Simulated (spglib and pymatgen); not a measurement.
Simulated powder pattern, Cu Kα1, λ = 1.54056 Å (kinematic, ideal powder, no thermal factors, no anomalous dispersion; the 14 strongest lines at most, above 1 %, up to 2θ = 90°):

```csv
2θ (°),I/Imax (%)
23.45,15
30.49,17
31.29,20
35.32,47
35.95,97
36.09,68
36.15,60
37.18,50
37.69,23
44.26,100
52.40,19
57.36,14
65.28,19
76.17,13
```

Task: Which structure gives this pattern?
(A) Dy2Co3Ge5, C2/c (No. 15), a = 10.9636 Å, b = 11.7162 Å, c = 5.7158 Å, α = γ = 90.00°, β = 119.54°
(B) Zr4Co7Ge6, Im-3m (No. 229), a = b = c = 7.8238 Å, α = β = γ = 90.00°
(C) Sc4Co7Ge6, Im-3m (No. 229), a = b = c = 7.8544 Å, α = β = γ = 90.00°
(D) DyGePd, Imm2 (No. 44), a = 4.3340 Å, b = 20.8959 Å, c = 7.4949 Å, α = β = γ = 90.00°

Result: A, Dy2Co3Ge5, C2/c (No. 15), a = 10.9636 Å, b = 11.7162 Å, c = 5.7158 Å, α = γ = 90.00°, β = 119.54°

Other candidates: Zr4Co7Ge6, DFT-relaxed, Materials Project mp-18135; DyGePd, DFT-relaxed, Materials Project mp-1190104; Sc4Co7Ge6, DFT-relaxed, Materials Project mp-1190179.

Structure: Materials Project mp-865105, relaxed with DFT. Worked out with spglib and pymatgen to 0.01 Å.
